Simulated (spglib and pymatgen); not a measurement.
```cif
data_Fe2O8Sb2
_chemical_formula_sum 'Fe2 Sb2 O8'
_space_group_name_H-M_alt 'I-4m2'
_space_group_IT_number 119
_space_group_name_Hall 'I -4 -2'
_cell_length_a 3.93972
_cell_length_b 3.93972
_cell_length_c 9.97363
_cell_angle_alpha 90.000
_cell_angle_beta 90.000
_cell_angle_gamma 90.000
loop_
_atom_site_label
_atom_site_type_symbol
_atom_site_symmetry_multiplicity
_atom_site_Wyckoff_symbol
_atom_site_fract_x
_atom_site_fract_y
_atom_site_fract_z
_atom_site_occupancy
Fe1 Fe 2 a 0.00000 0.00000 0.00000 1
Sb1 Sb 2 c 0.00000 0.50000 0.25000 1
O1 O 4 f 0.00000 0.50000 0.05125 1
O2 O 4 e 0.00000 0.00000 0.20842 1
```

**Question.** Do the factor-group analysis of the Γ-point phonons.

**Answer.** Point group -42m, 6 atoms in the primitive cell, 18 modes. Γ = 2A1 + 4B2 + 6E. Acoustic: B2 + E. IR active: 3B2 + 5E. Raman active: 2A1 + 3B2 + 5E. Silent: none. (Labels as in phonopy's character tables, standard setting.)

**Question.** State what symmetry allows for the dielectric, piezoelectric and elastic tensors.

**Answer.** 
- Point group: -42m
- Centre of inversion: no
- Chiral (Sohncke) group: no
- Spontaneous polarisation: forbidden
- Dielectric tensor: 2 independent; non-zero ε11, ε22, ε33
- Piezoelectric tensor: 2 independent; non-zero d15, d24, d31, d32
- Elastic tensor: 6 independent; non-zero C11, C12, C13, C22, C23, C33, C44, C55, C66

(Cartesian frame: a along x, b in the xy plane; Voigt indices.)

The structure is the DFT-relaxed one (GGA, GGA+U or r2SCAN) of Materials Project entry mp-1178209. By spglib and pymatgen, symprec 0.01 Å.
